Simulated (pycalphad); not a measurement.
Source of the numbers: pycalphad with the COST 507 light-alloy database (1999); pressure 1 atm. The database dates from 1999; later assessments differ in places, in temperatures and in the compounds included. Amounts are mole fractions of atoms.

Problem. Give the equilibrium state of Mg-10.8Zn-1.24Cu (at.%) at 800 K.

Solution. LIQUID, fraction 0.837, with 12.7 Zn, 1.5 Cu at.%; HCP_A3, fraction 0.163, with 1.1 Zn, <0.01 Cu at.%.

Problem. Give the equilibrium state of Mg-10.8Zn-1.24Cu (at.%) at 650 K.

Solution. 
```
T = 650.00 K, P = 101325 Pa, N = 1 mol of atoms
G = -28398 J/mol, H = 8484 J/mol, S = 56.74 J/(mol K)  (SER reference)
chemical potentials (J/mol): Mg -25415, Zn -47864, Cu -70441
phase             fraction      x(Mg)      x(Zn)      x(Cu)
HCP_A3              0.7477     0.9740     0.0260   6.22e-06
LIQUID              0.1684     0.7315     0.2605     0.0081
LAVES_C36           0.0839     0.3359     0.5326     0.1315
```

Database names, with the compositions (at.%) that they take in these runs: LAVES_C36: Zn 50-54 Mg 33 Cu 12-17. HCP_A3 is hcp.
